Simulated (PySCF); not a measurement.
Br3Si, SMILES Br[Si](Br)Br, multiplicity 2. Atoms are numbered in the order given.

```xyz
4

Br     1.8196     1.0505    -0.0856
Si     0.0000     0.0000     0.6420
Br     0.0000    -2.1011    -0.0856
Br    -1.8196     1.0505    -0.0856
```
Charge 0, spin multiplicity 2.

The structure is a stationary point at PBE0-D3(BJ)/def2-SVP. The isomer is the one that the SMILES or the coordinates give; other isomers of the formula were not compared.

Level of theory: PySCF with M06-2X/def2-TZVP.

ESP charges are fitted to the potential on shells at 1.4 to 2.0 van der Waals radii. Atomic charges (e):

| atom | ESP fit | meta-Löwdin | Mulliken | Mulliken spin |
|---|---|---|---|---|
| Br1 | -0.06 | ___ | -0.16 | 0.09 |
| Si2 | 0.17 | ___ | 0.47 | 0.73 |
| Br3 | -0.05 | ___ | -0.16 | 0.09 |
| Br4 | -0.06 | ___ | -0.16 | 0.09 |

### Question
What belongs in the gaps? (The exact figures need the calculation; the answer reports its results.)

### Answer

- Br1, meta-Löwdin: -0.20
- Si2, meta-Löwdin: 0.61
- Br3, meta-Löwdin: -0.20
- Br4, meta-Löwdin: -0.20

Computed Mayer and Wiberg (Löwdin basis) orders of the bonds:
```tsv
bond	Mayer	Wiberg
Br1–Si2	1.20	1.88
Si2–Br3	1.20	1.88
Si2–Br4	1.20	1.88
```
